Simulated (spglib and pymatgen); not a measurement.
# Rb2CrCl5O in Pnma

```cif
data_Cl20Cr4O4Rb8
_chemical_formula_sum 'Rb8 Cr4 Cl20 O4'
_space_group_name_H-M_alt 'Pnma'
_space_group_IT_number 62
_space_group_name_Hall '-P 2ac 2n'
_cell_length_a 14.15213
_cell_length_b 10.19424
_cell_length_c 7.13877
_cell_angle_alpha 90.000
_cell_angle_beta 90.000
_cell_angle_gamma 90.000
loop_
_atom_site_label
_atom_site_type_symbol
_atom_site_symmetry_multiplicity
_atom_site_Wyckoff_symbol
_atom_site_fract_x
_atom_site_fract_y
_atom_site_fract_z
_atom_site_occupancy
Rb1 Rb 8 d 0.14146 0.00146 0.30386 1
Cr1 Cr 4 c 0.39875 0.25000 0.30941 1
Cl1 Cl 4 c 0.49734 0.25000 0.04631 1
Cl2 Cl 4 c 0.26696 0.25000 0.07580 1
Cl3 Cl 4 c 0.22458 0.75000 0.03019 1
Cl4 Cl 8 d 0.39033 0.02039 0.29350 1
O1 O 4 c 0.48113 0.25000 0.46376 1
```

Question: Do the factor-group analysis of the Γ-point phonons.

Answer: Point group mmm, 36 atoms in the primitive cell, 108 modes. Γ = 16Ag + 11B1g + 16B2g + 11B3g + 11Au + 16B1u + 11B2u + 16B3u. Acoustic: B1u + B2u + B3u. IR active: 15B1u + 10B2u + 15B3u. Raman active: 16Ag + 11B1g + 16B2g + 11B3g. Silent: 11Au. (Labels as in phonopy's character tables, standard setting.)

Question: Which tensor components does the point group allow?

Answer: 
```
Property                                                                                Value
------------------------  -------------------------------------------------------------------
Point group                                                                               mmm
Centre of inversion                                                                       yes
Chiral (Sohncke) group                                                                     no
Spontaneous polarisation                                                            forbidden
Dielectric tensor                                       3 independent; non-zero ε11, ε22, ε33
Piezoelectric tensor                                                                 all zero
Elastic tensor            9 independent; non-zero C11, C12, C13, C22, C23, C33, C44, C55, C66
```

(Cartesian frame: a along x, b in the xy plane; Voigt indices.)

Structure: Materials Project mp-1198076, relaxed with DFT. Worked out with spglib and pymatgen to 0.01 Å.
